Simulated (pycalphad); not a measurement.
CALPHAD calculation (pycalphad, COST 507 light-alloy database (1999)), 1 atm. The data set is of 1999 and partly superseded. Phase fractions are per mole of atoms.

Question: Give the equilibrium state of Cu-89.7Al-5.2Li (at.%) at 527 °C.

Answer: FCC_A1, fraction 0.890, with 93.4 Al, 4.8 Li at.%; ALCULI_TB, fraction 0.106, with 60.0 Al, 8.0 Li at.%; ALCULI_T1, fraction 0.005, with 50.0 Al, 25.0 Li at.%.

Question: Give the equilibrium state of Cu-89.7Al-5.2Li (at.%) at 577 °C.

Answer: FCC_A1, fraction 0.604, with 94.9 Al, 4.1 Li at.%; LIQUID, fraction 0.396, with 81.8 Al, 6.9 Li at.%.

Database names, with the compositions (at.%) that they take in these runs: ALCULI_TB: Al 60 Cu 32 Li 8; ALCULI_T1: Al 50 Cu 25 Li 25. FCC_A1 is fcc.
